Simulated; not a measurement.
Sites of protonation at heteroatoms (carbon was not tried) of COB(N)N:

A. COB(N)N + H+ → C[OH+]B(N)N
B. COB(N)N + H+ -> COB(N)[NH3+]

Quantity: proton affinity (enthalpy at 298 K, with B3LYP-D3(BJ) rigid-rotor harmonic-oscillator terms), kcal/mol. Geometries: B3LYP-D3(BJ)/def2-TZVP minima from the program, one conformer each, not searched for the lowest. Frequencies are from the program. Cores are frozen in the correlated levels unless marked. Spin-orbit coupling is left out. Non-relativistic. CBS marks a two-point X^-3 extrapolation of the correlation energy; Hartree-Fock from the larger set. Positive means that the reaction releases energy.

Rank them by proton affinity at CCSD(T)/CBS(cc-pVTZ,cc-pVQZ), lowest first.

A (196.1 kcal/mol), B (215.2 kcal/mol)
